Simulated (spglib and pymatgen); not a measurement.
# BaErCuS₃: one structure

This cell was written in a non-standard basis with a shifted origin.

```
CELL_PARAMETERS angstrom
      1.99591     6.78836   -10.13976
      1.99591     6.78836     0.00000
      3.99182     0.00000    10.13976
ATOMIC_POSITIONS crystal
  Ba 0.91815 0.71269 0.12994
  Ba 0.90623 0.74845 0.61802
  Cu 0.62945 0.57879 0.34124
  Cu 0.19493 0.88235 0.40672
  Er 0.41219 0.73057 0.87398
  Er 0.91219 0.23057 0.87398
  S  0.59800 0.67314 0.80979
  S  0.22638 0.78800 0.93817
  S  0.34425 0.05789 0.24429
  S  0.72075 0.68139 0.24429
  S  0.10363 0.77975 0.50367
  S  0.48013 0.40325 0.50367
```

Question: Find the space group, the conventional cell and the occupied Wyckoff positions.

Answer: Orthorhombic, point group mmm, Pearson symbol oS24; the primitive cell holds 12 atoms. Sites, in one of the equivalent choices of origin:

Space group Cmcm (No. 63); a = 3.992 Å, b = 13.577 Å, c = 10.140 Å, α = β = γ = 90.00°

```tsv
atom	site	symmetry	x	y	z
Ba	4c	m2m	0.0000	0.2560	0.2500
Er	4a	2/m..	0.0000	0.0000	0.0000
Cu	4c	m2m	0.0000	0.5327	0.2500
S	4c	m2m	0.0000	0.0642	0.7500
S	8f	m..	0.0000	0.6297	0.0617
```

The structure is the DFT-relaxed one (GGA, GGA+U or r2SCAN) of Materials Project entry mp-14969. Analysis: spglib and pymatgen, 0.01 Å.
